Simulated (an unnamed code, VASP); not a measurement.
## BPb in two plane-wave programs

Wanted: the spread between two codes on one cell, functional and k mesh. The cell is invented: As first built, before any earlier steps moved the atoms: it takes the GeSb structure with all of its atoms replaced by other elements, volume scaled by an estimate. It may not be a known or stable phase. The cell comes out of the VASP series on this material, whose earlier steps may have relaxed, scaled or displaced it; both programs get it as it stands.

Program: the unnamed code. Level of theory: plane waves, with VASP 6.6.1 beside it; band structure at r2SCAN with D4 and single point at r2SCAN with D4. Results are calculated unless marked as measured.

### 1. Set-up

It takes space group Fm-3m (No. 225, cubic). Conventional cell: a = 5.201 Å, b = 5.201 Å, c = 5.201 Å, α = 90.00°, β = 90.00°, γ = 90.00°. Pb has 6 B at 2.60 Å nearest. Nearest to B lie 6 Pb at 2.60 Å. As first built, before any earlier steps moved the atoms: sites of the GeSb structure (space group 225) filled with other elements, volume scaled by an estimate. Farther neighbours are not listed.

Structure file:

```xyz
2
Lattice="0.0000 2.6006 2.6006 2.6006 0.0000 2.6006 2.6006 2.6006 0.0000" Properties=species:S:1:pos:R:3 pbc="T T T"
Pb    0.0000    0.0000    0.0000
B     2.6006    2.6006    2.6006
```

### 2. VASP: band structure, r2SCAN with D4

Levels along a path test the potential and the projectors away from the mesh points.

Lines of VASP's logs that name or quote its potential files are left out.

File INCAR:

```
SYSTEM = BPb
PREC = Accurate
ENCUT = 420
EDIFF = 1E-06
NELM = 100
ISMEAR = -1
SIGMA = 0.05
LREAL = .FALSE.
ALGO = Normal
METAGGA = R2SCAN
IVDW = 13
VDW_S6 = 1
VDW_S8 = 0.6018749
VDW_A1 = 0.51559235
VDW_A2 = 5.77342911
LASPH = .TRUE.
LORBIT = 11
LWAVE = .FALSE.
LCHARG = .FALSE.
```

File POSCAR:

```
BPb
1.0
    0.0000000000      2.6006127959      2.6006127959
    2.6006127959      0.0000000000      2.6006127959
    2.6006127959      2.6006127959      0.0000000000
Pb B
1 1
Direct
    0.0000000000      0.0000000000      0.0000000000
    0.5000000000      0.5000000000      0.5000000000
```

File KPOINTS:

```
Automatic mesh
0
Gamma
9 9 9
0 0 0
```

File KPOINTS_OPT:

```
Line mode
16
Line-mode
Reciprocal
  0.00000000   0.00000000   0.00000000 GAMMA
  0.50000000   0.00000000   0.50000000 X

  0.50000000   0.00000000   0.50000000 X
  0.50000000   0.25000000   0.75000000 W

  0.50000000   0.25000000   0.75000000 W
  0.37500000   0.37500000   0.75000000 K

  0.37500000   0.37500000   0.75000000 K
  0.00000000   0.00000000   0.00000000 GAMMA

  0.00000000   0.00000000   0.00000000 GAMMA
  0.50000000   0.50000000   0.50000000 L

  0.50000000   0.50000000   0.50000000 L
  0.62500000   0.25000000   0.62500000 U

  0.62500000   0.25000000   0.62500000 U
  0.50000000   0.25000000   0.75000000 W

  0.50000000   0.25000000   0.75000000 W
  0.50000000   0.50000000   0.50000000 L

  0.50000000   0.50000000   0.50000000 L
  0.37500000   0.37500000   0.75000000 K

  0.62500000   0.25000000   0.62500000 U
  0.50000000   0.00000000   0.50000000 X
```

The projector-augmented-wave data sets are Pb_d and B (PBE family, release 64).

The run is started by

```bash
$ mpirun -np 1 vasp_std
```

Numbers of over 12 decimals in the logs are rounded to 6 here.

Output:

```text
[banner, memory and clock lines left out]
running    1 mpi-ranks, on    1 nodes
 distrk:  each k-point on    1 cores,    1 groups
 distr:  one band on    1 cores,    1 groups

 POSCAR found type information on POSCAR PbB
 POSCAR found :  2 types and       2 ions
|                                                                             |
|               ----> ADVICE to this user running VASP <----                  |
|                                                                             |
|     You enforced a specific xc type in the INCAR file but a different       |
|     [... a line on the potential file left out ...]
|     I HOPE YOU KNOW WHAT YOU ARE DOING!                                     |
|                                                                             |

 LDA part: xc-table for (None), standard interpolation
 POSCAR, INCAR and KPOINTS ok, starting setup
 FFT: planning ... GRIDC
 FFT: planning ... GRID_SOFT
 FFT: planning ... GRID
 WAVECAR not read
 entering main loop
       N       E                     dE             d eps       ncg     rms          rms(c)
DAV:   1     0.563843695651E+02    0.56384E+02   -0.75605E+03   868   0.137E+03
DAV:   2    -0.590923984718E+02   -0.11548E+03   -0.11205E+03   896   0.340E+02
DAV:   3    -0.649649115509E+02   -0.58725E+01   -0.56863E+01  1044   0.886E+01
DAV:   4    -0.651186963670E+02   -0.15378E+00   -0.14736E+00  1052   0.137E+01
DAV:   5    -0.651233804351E+02   -0.46841E-02   -0.46823E-02  1112   0.238E+00    0.237E+00
DAV:   6    -0.610360780542E+02    0.40873E+01   -0.20076E+00  1008   0.339E+01    0.125E+00
DAV:   7    -0.610236558061E+02    0.12422E-01   -0.95478E-02   988   0.336E+00    0.627E-01
DAV:   8    -0.610263635805E+02   -0.27078E-02   -0.11605E-02  1028   0.148E+00    0.244E-01
DAV:   9    -0.610276869092E+02   -0.13233E-02   -0.20708E-03   932   0.562E-01    0.500E-02
DAV:  10    -0.610276100167E+02    0.76892E-04   -0.34266E-04  1032   0.332E-01    0.127E-02
DAV:  11    -0.610276112435E+02   -0.12268E-05   -0.60792E-06  1016   0.295E-02    0.103E-02
DAV:  12    -0.610276089982E+02    0.22454E-05   -0.10661E-05  1044   0.568E-02    0.586E-04
DAV:  13    -0.610276090155E+02   -0.17320E-07   -0.17224E-07   608   0.426E-03
   1 F= -.61278588E+02 E0= -.61275124E+02  d E =-.692936E-02
 Start KPOINTS_OPT (optional k-point list driver)
k-point batch [1-35\160]
       N       E                     dE             ncg
DAV:   1     0.129477415031E+04   -0.14927E+05      848
DAV:   2    -0.267564331388E+04   -0.39704E+04      884
DAV:   3    -0.288037046374E+04   -0.20473E+03      992
DAV:   4    -0.288505835547E+04   -0.46879E+01     1032
DAV:   5    -0.288525126125E+04   -0.19291E+00     1128
DAV:   6    -0.288525908272E+04   -0.78215E-02     1148
DAV:   7    -0.288525914991E+04   -0.67190E-04     1144
DAV:   8    -0.288525915056E+04   -0.65056E-06      752
[...]
k-point batch [141-160\160]
       N       E                     dE             ncg
DAV:   1     0.836332517522E+04   -0.11367E+05      500
DAV:   2     0.621859624329E+04   -0.21447E+04      504
DAV:   3     0.611570575158E+04   -0.10289E+03      584
DAV:   4     0.611347036137E+04   -0.22354E+01      564
DAV:   5     0.611336621117E+04   -0.10415E+00      676
DAV:   6     0.611336151462E+04   -0.46966E-02      660
DAV:   7     0.611336148853E+04   -0.26092E-04      656
DAV:   8     0.611336148821E+04   -0.31518E-06      412
```

From OUTCAR (step 2):

```text
ion  position               nearest neighbor table
   1  0.000  0.000  0.000-   2 2.60   2 2.60   2 2.60   2 2.60   2 2.60   2 2.60
   2  0.500  0.500  0.500-   1 2.60   1 2.60   1 2.60   1 2.60   1 2.60   1 2.60

  LATTYP: Found a face centered cubic cell.
 ALAT       =     5.2012255918

 Subroutine GETGRP returns: Found 48 space group operations
 (whereof 48 operations were pure point group operations)

The static configuration has the point symmetry O_h .

 Found     35 irreducible k-points:

   k-points           NKPTS =     35   k-points in BZ     NKDIM =     35   number of bands    NBANDS=     12

   dimension x,y,z NGX =    28 NGY =   28 NGZ =   28
   dimension x,y,z NGXF=    56 NGYF=   56 NGZF=   56

   ENCUT  =  420.0 eV  30.87 Ry    5.56 a.u.   6.15  6.15  6.15*2*pi/ulx,y,z

   NELECT =      17.0000    total number of electrons

 k-points in reciprocal lattice and weights: Automatic mesh
   0.00000000  0.00000000  0.00000000       0.001
   0.11111111  0.00000000  0.00000000       0.011
   0.22222222  0.00000000  0.00000000       0.011
   0.33333333  0.00000000  0.00000000       0.011
   0.44444444  0.00000000  0.00000000       0.011
   0.11111111  0.11111111  0.00000000       0.008
   0.22222222  0.11111111  0.00000000       0.033
   0.33333333  0.11111111  0.00000000       0.033
   0.44444444  0.11111111  0.00000000       0.033
[...]
-0.33333333  0.44444444  0.11111111       0.033
  -0.33333333  0.44444444  0.22222222       0.033

 average (electrostatic) potential at core
       1 -95.6461       2 -26.9577

 E-fermi :   7.6211

 k-point     1 :       0.0000    0.0000    0.0000
  band No.  band energies     occupation
    ...
      2      -9.8084      2.00000
      3      -9.8084      2.00000
      4      -9.7698      2.00000
      5      -9.7698      2.00000
      6      -5.8532      2.00000
      7       8.2468      0.00001
      8       8.2468      0.00001
      9       8.2468      0.00001
     10       9.7556      0.00000
     11      16.8904      0.00000
    ...

 k-point     2 :       0.1111    0.0000    0.0000
  band No.  band energies     occupation
    ...
      3      -9.8016      2.00000
      4      -9.7705      2.00000
      5      -9.7705      2.00000
      6      -5.6336      2.00000
      7       6.7111      2.00000
      8       8.3201      0.00000
      9       8.3201      0.00000
     10      10.8175      0.00000
     11      15.3294      0.00000
     12      15.8904      0.00000

 k-point     3 :       0.2222    0.0000    0.0000
  band No.  band energies     occupation
    ...
      3      -9.8129      2.00000
      4      -9.7296      2.00000
      5      -9.7296      2.00000
      6      -4.9716      2.00000
      7       4.3688      2.00000
      8       8.5428      0.00000
      9       8.5428      0.00000
     10      11.7424      0.00000
     11      13.7972      0.00000
     12      14.2611      0.00000

  DFT-D4 for vdW energy calculation

  Edisp (eV):   -0.25098

  Total      -0.01657    -0.01657    -0.01657     0.00000     0.00000     0.00000
  in kB      -0.75470    -0.75470    -0.75470     0.00000     0.00000     0.00000
  external pressure =       -0.75 kB  Pullay stress =        0.00 kB

  energy-cutoff  :      420.00
  volume of cell :       35.18
      direct lattice vectors                 reciprocal lattice vectors
     0.000000000  2.600612796  2.600612796    -0.192262378  0.192262378  0.192262378
     2.600612796  0.000000000  2.600612796     0.192262378 -0.192262378  0.192262378
     2.600612796  2.600612796  0.000000000     0.192262378  0.192262378 -0.192262378

 POSITION                                       TOTAL-FORCE (eV/Angst)
 -----------------------------------------------------------------------------------
      0.00000      0.00000      0.00000        -0.000000     -0.000000      0.000000
      2.60061      2.60061      2.60061         0.000000      0.000000     -0.000000
 -----------------------------------------------------------------------------------
    total drift:                               -0.000000      0.000000      0.000000

  FREE ENERGIE OF THE ION-ELECTRON SYSTEM (eV)
  ---------------------------------------------------
  free  energy   TOTEN  =       -61.2785882697 eV

  energy  without entropy=      -61.2716589115  energy(sigma->0) =      -61.27512359

 total charge
# of ion       s       p       d       tot
------------------------------------------
    1        1.267   0.914   9.843  12.024
    2        0.773   0.812   0.000   1.585
--------------------------------------------------
tot          2.041   1.726   9.843  13.609

[... 3 further parts left out ...]
```

Dispersion corrections of this kind ignore metallic screening and tend to overbind metals.

### 3. The unnamed code: band structure, r2SCAN with D4

The unnamed code runs on its default PAW (the set named soft_2) files.

The same cell, functional, mesh and smearing now go to the unnamed code, which takes its cutoff from its data sets.

File input.yaml:

```yaml
crystal:
  lattice:
    - [0.0, 2.6006127959, 2.6006127959]
    - [2.6006127959, 0.0, 2.6006127959]
    - [2.6006127959, 2.6006127959, 0.0]
  atoms:
    - { symbol: Pb, position: [0.0, 0.0, 0.0] }
    - { symbol: B, position: [0.5, 0.5, 0.5] }
hamiltonian:
  xc: r2scan
  pseudopotentials: { kind: paw }
  dispersion: d4
kpoints:
  mp_grid: { grid: [9, 9, 9] }
  band_path:
    path:
      - [0.0, 0.0, 0.0]
      - [0.16667, 0.0, 0.16667]
      - [0.33333, 0.0, 0.33333]
      - [0.5, 0.0, 0.5]
      - [0.5, 0.08333, 0.58333]
      - [0.5, 0.18333, 0.68333]
      - [0.5, 0.25, 0.75]
      - [0.45, 0.3, 0.75]
      - [0.40833, 0.34167, 0.75]
      - [0.35, 0.35, 0.7]
      - [0.225, 0.225, 0.45]
      - [0.075, 0.075, 0.15]
      - [0.03333, 0.03333, 0.03333]
      - [0.23333, 0.23333, 0.23333]
      - [0.4, 0.4, 0.4]
      - [0.51667, 0.46667, 0.51667]
      - [0.55833, 0.38333, 0.55833]
      - [0.60833, 0.28333, 0.60833]
      - [0.60833, 0.25, 0.64167]
      - [0.55833, 0.25, 0.69167]
      - [0.51667, 0.25, 0.73333]
      - [0.5, 0.3, 0.7]
      - [0.5, 0.38333, 0.61667]
      - [0.5, 0.48333, 0.51667]
      - [0.475, 0.475, 0.55]
      - [0.425, 0.425, 0.65]
      - [0.38333, 0.38333, 0.73333]
      - [0.59167, 0.18333, 0.59167]
      - [0.55, 0.1, 0.55]
      - [0.5, 0.0, 0.5]
    npoints: 1
scf:
  occupations: { method: fermi_dirac, width: 0.05 }
  n_extra_bands: 7
output:
  forces: true
  stress: true
  eigenvalues: true
```

The run is started by

```bash
$ dft run input.yaml --threads 2 --pin off --max-ram 4608MiB --backend cpu --events-out ev --progress --plain --runs-dir out
```

Output:

```text
scf.n_extra_bands = 7 over 9 filled bands (N_el = 17.0): the run solves 16 bands
Engine: dft, x86_64-unknown-linux-gnu
Pseudopotentials: kind: paw
Pseudopotential: Pb, paw, valence charge 14, recommended cutoff 500 eV (meta_gga), Pb.paw
Pseudopotential: B, paw, valence charge 3, recommended cutoff 500 eV (meta_gga), B.paw
Functional definition: r2SCAN
  parameter k0 = 0.174
  parameter k1 = 0.065
  parameter a1 = 4.9479
  exchange = r2scan_x(k0 = k0, k1 = k1, a1 = a1)
  correlation = r2scan_c
Crystal: 2 atoms, lattice volume = 35.177 Å³
Basis set: ecut = 500 eV, 893 PW (Γ), exchange–correlation on 108×108×108 points (64 copies of the dense FFT grid, shifted against one another)
Bands: 16, of which v1, the nominal top of the filled ones, is band 9 counted from 1 (8 counted from 0)
Symmetry: 48 space group operations
Space group: Fm-3m (ITA 225), of the structure as read, at distance tolerance 3.3e-5 Å
k-points: 35 of 729
Non-local potential: Pb, projectors of the file, l = 0: 2, l = 1: 2, l = 2: 2, l = 3: 2
Non-local potential: B, projectors of the file, l = 0: 2, l = 1: 2, l = 2: 1
PAW form: soft (Blöchl's): semilocal exchange-correlation on the pseudo side does not see the compensation charge
PAW frozen core: Pb, regenerated for the run's functional (the file was generated under x = pbe(κ = 0.804, μ = 0.219515), c = pbe(β = 0.066725))
PAW frozen core: B, regenerated for the run's functional (the file was generated under x = pbe(κ = 0.804, μ = 0.219515), c = pbe(β = 0.066725))
PAW one-centre angular grid: Pb, 590 points (default); XC on 160 Gauss nodes
PAW one-centre angular grid: B, 302 points (default); XC on 160 Gauss nodes
Initial density: superposition of atomic densities (neutral atoms: chi_scale 0, normalization atom), corrected by the library's trained network
Initial wavefunctions: pseudopotential atomic-orbital guess
Functional: x = r2scan, c = r2scan; τ floored in thin density (d = 2e-4 eV/Å³)
SCF iter   1: F=—  HF=-12075.057955 eV  |F-HF|=—  |Δ(HF+E_count)|=         —  Δρ=8.17e-3  dr2=1.41e-2  dr2_τ=3.02e-2  ethr=1.77e-3  ⟨swp⟩=6.0  Hψ=3304  notcnv=0  defer=9
preconditioner: auto → Kerker (q_TF=auto, 2.417 Å⁻¹)  [metal: Δε(μ)=0.039 eV  Ē_g=21.194 eV  σ=0.050 eV  W_gap=0.19  n_scr=14 (ndim 8)  ℏωp=25.8 eV  f_vac=0.000  D(μ)=0.88/eV (n_scr^D=8)]
SCF iter   2: F=—  HF=-12075.079044 eV  |F-HF|=—  |Δ(HF+E_count)|=   2.11e-2  Δρ=4.05e-3  dr2=2.99e-3  dr2_τ=1.01e-4  ethr=8.27e-5  ⟨swp⟩=2.9  Hψ=1302  notcnv=0  defer=83
SCF iter   3: F=—  HF=-12075.078581 eV  |F-HF|=—  |Δ(HF+E_count)|=   4.62e-4  Δρ=7.77e-4  dr2=1.14e-4  dr2_τ=3.39e-6  ethr=1.76e-5  ⟨swp⟩=2.2  Hψ=770  notcnv=0  defer=83
SCF iter   4: F=—  HF=-12075.078618 eV  |F-HF|=—  |Δ(HF+E_count)|=   3.64e-5  Δρ=2.04e-4  dr2=1.19e-5  dr2_τ=5.19e-7  ethr=6.72e-7  ⟨swp⟩=2.1  Hψ=728  notcnv=0  defer=83
SCF iter   5: F=—  HF=-12075.078623 eV  |F-HF|=—  |Δ(HF+E_count)|=   5.39e-6  Δρ=5.83e-5  dr2=1.35e-6  dr2_τ=1.77e-8  ethr=7.01e-8  ⟨swp⟩=2.1  Hψ=586  notcnv=0  defer=83
SCF iter   6: F=-12075.078623 eV  HF=-12075.078623 eV  |F-HF|=7.92e-9  |Δ(HF+E_count)|=   4.00e-7  Δρ=1.23e-5  dr2=7.88e-8  dr2_τ=1.08e-9  ethr=5.88e-10  ⟨swp⟩=8.9  Hψ=3201  notcnv=0
SCF 1 converged in 6 iterations: F = -12075.078623 eV  dr2 = 7.88e-8
  greatest PAW one-centre occupation: 0.977 electrons in one spin orbital (limit 2), on the Pb atom at site 0 (counted from 0), in its partial waves of l = 2
NSCF: frozen V_eff on 30 k-points
SCF converged after 6 iterations
Free energy (F): -12075.078623 eV
Harris-Foulkes:  -12075.078623 eV  (|F-HF|=7.92e-9)
Internal energy: -12075.071721 eV  (E = F + TS)
E sigma→0 (E₀):  -12075.075172 eV
Entropy (-TS):   -0.006902 eV (-3.451 meV/atom)
Fermi energy:    11.423410 eV
--- Per-component energies (eV) ---
  E_band       = -17.375425
  E_kinetic    = 331.829197
  E_local      = -989.473813  (includes V_loc(G=0)·N_el)
  E_nonlocal   = 364.882482
  E_hartree    = 399.018025
  E_xc         = -236.166467
  E_vxc        = -181.481998  (∫ρ·V_xc dr)
  E_paw        = -10518.088831  (= ΣΔE_a)
  E_vpaw       = -353.321704  (= ΣTr[D̂ρ^β])
  E_aug_tail   = 0.000019  (compensation charges beyond the density's cutoff)
  E_vtau       = 12.155745  (kinetic-family band-sum trace: ∫τ·v_τ [+ j·A + Jᵃ·Aᵃ] dr)
  E_ewald      = -1427.768111
  E_disp       = -0.251282  (pairwise vdW)
  E_core_change = 0.947060  (= ΣΔE_core)
  E_smearing   = -0.006902  (= −TS)
  E_closure    = 0.000000  (closes the sum)
  Σ components = -12075.078623   (vs F -12075.078623, Δ=0.00e0)
--- Forces (eV/Å), atoms counted from 1 ---
  atom   1  Pb     0.00000000     0.00000000    -0.00000000
  atom   2  B      0.00000000    -0.00000000     0.00000000
  max |Σ_I F_I| component: 1.98e-30 eV/Å
--- Stress (GPa, compression-positive) ---
       -0.268037       0.000000      -0.000000
        0.000000      -0.268037       0.000000
       -0.000000       0.000000      -0.268037
  P = ⅓ Tr σ = -0.2680 GPa (-2.680 kbar)
--- Band table (eV; the first three rows and the last of 35) ---
  k-point 0: bands = [... 5 lower, -2.0418, 12.0456, 12.0456, 12.0456, 13.5696, 20.6908, 20.6908, 20.6908, ... 3 higher]
  k-point 1: bands = [... 5 lower, -1.8220, 10.5154, 12.1195, 12.1195, 14.6280, 19.1192, 19.6912, 19.6912, ... 3 higher]
  k-point 2: bands = [... 5 lower, -1.1597, 8.1757, 12.3434, 12.3434, 15.5526, 17.5882, 18.0635, 18.0635, ... 3 higher]
  k-point 34: bands = [... 5 lower, 3.2584, 5.2749, 7.6184, 7.6465, 14.4473, 17.4383, 19.4740, 20.4707, ... 3 higher]
```

It took 1.6 s on 2 threads of Intel Xeon 6975P-C (Granite Rapids), shared host; peak memory 0.43 GiB.

### 4. Differences

Known differences besides the PAW data sets themselves: VASP keeps PBE cores, the unnamed code makes them for the functional; the cutoff is 500 eV in the unnamed code and 420 eV in VASP. Total energies have different zeros and are not compared.

The two programs side by side:

| quantity | unnamed code | VASP | difference |
| --- | --- | --- | --- |
| pressure (GPa) | -0.27 | -0.08 | -0.19 |

Levels from 3 eV below to 2 eV above the Fermi level differ by 3 meV r.m.s. and 11 meV at most; each VASP level is matched to the nearest of the unnamed code, which flatters the figure a little.

[end of part 1 of 2]

[Lines on the potential files, build, host, timing and source positions are cut from VASP's logs without a mark.]

[Logs are printed without paths, hosts, clocks, repeated set-up lines and the standing remarks that a program may print on its own settings, such as how far it seeks lower states.]

[Hosts, paths, dates, database ids (printed as entryN), source tags and the programs' standing remarks are cut or masked in the printed files.]
